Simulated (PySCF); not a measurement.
Cartesian coordinates (Å):
```xyz
28

Sc    -0.0300     0.3509     0.1752
N     -1.9045     0.4408    -0.5507
C     -2.2589     1.1395    -1.7648
C     -3.0460    -0.1821     0.0787
H     -2.7236     0.4642    -2.5290
H     -2.9959     1.9670    -1.5945
H     -1.3633     1.5938    -2.2425
H     -3.8442     0.5570     0.3483
H     -3.5415    -0.9480    -0.5732
H     -2.7545    -0.6955     1.0209
N      1.3455     1.6878    -0.4329
C      2.7713     1.4966    -0.3004
C      1.0148     2.9504    -1.0529
H      3.3019     1.5244    -1.2872
H      3.2608     2.2794     0.3357
H      3.0033     0.5111     0.1594
H      1.4089     3.8277    -0.4775
H      1.4281     3.0503    -2.0903
H     -0.0865     3.0852    -1.1264
N      0.4677    -1.0713     1.5085
C     -0.3060    -2.2714     1.7299
C      1.6383    -1.0085     2.3531
H      0.2844    -3.2045     1.5386
H     -0.6887    -2.3576     2.7801
H     -1.1900    -2.3091     1.0564
H      1.3829    -1.0347     3.4440
H      2.3477    -1.8595     2.1813
H      2.2078    -0.0692     2.1808
```
Charge 0, multiplicity 1.

What is the computed dipole moment, LUMO and HOMO–LUMO gap (TPSSh-D3(BJ)/def2-TZVP // PBE-D3(BJ)/def2-SVP (PySCF))?


- dipole moment = 0.00 D
- LUMO = -1.38 eV
- HOMO–LUMO gap = 3.57 eV
